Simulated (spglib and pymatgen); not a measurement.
Simulated powder pattern, Fe Kα, λ = 1.93735 Å (kinematic, ideal powder, no thermal factors, no anomalous dispersion; the 14 strongest lines at most, above 1 %, up to 2θ = 90°):

```json
[
 {"2θ (°)": "16.55", "I/Imax (%)": "29"},
 {"2θ (°)": "22.21", "I/Imax (%)": "38"},
 {"2θ (°)": "32.48", "I/Imax (%)": "67"},
 {"2θ (°)": "33.45", "I/Imax (%)": "38"},
 {"2θ (°)": "33.61", "I/Imax (%)": "100"},
 {"2θ (°)": "34.08", "I/Imax (%)": "14"},
 {"2θ (°)": "34.31", "I/Imax (%)": "34"},
 {"2θ (°)": "42.35", "I/Imax (%)": "14"},
 {"2θ (°)": "48.54", "I/Imax (%)": "16"},
 {"2θ (°)": "48.79", "I/Imax (%)": "19"},
 {"2θ (°)": "53.52", "I/Imax (%)": "22"},
 {"2θ (°)": "68.03", "I/Imax (%)": "26"},
 {"2θ (°)": "70.66", "I/Imax (%)": "14"},
 {"2θ (°)": "72.31", "I/Imax (%)": "20"}
]
```

To which candidate does the pattern belong?
(A) CdP2H6O7, P-1 (No. 2), a = 6.8295 Å, b = 7.6752 Å, c = 8.0521 Å, α = 113.61°, β = 110.10°, γ = 95.21°
(B) Co3P2H16O16, C2/m (No. 12), a = 10.1242 Å, b = 13.3976 Å, c = 4.7016 Å, α = γ = 90.00°, β = 104.93°
(C) KPH2O4, P-1 (No. 2), a = 7.0697 Å, b = 7.3049 Å, c = 7.3910 Å, α = 88.08°, β = 86.93°, γ = 87.80°
(D) Co3P2H4O10, P2₁/c (No. 14), a = 7.6107 Å, b = 7.5668 Å, c = 7.4755 Å, α = γ = 90.00°, β = 117.81°

D, Co3P2H4O10, P2₁/c (No. 14), a = 7.6107 Å, b = 7.5668 Å, c = 7.4755 Å, α = γ = 90.00°, β = 117.81°

Other candidates: CdP2H6O7, DFT-relaxed, Materials Project mp-24407; KPH2O4, DFT-relaxed, Materials Project mp-24263; Co3P2H16O16, DFT-relaxed, Materials Project mp-1202701.

The structure is the DFT-relaxed one (GGA, GGA+U or r2SCAN) of Materials Project entry mp-505087. Worked out with spglib and pymatgen to 0.01 Å.
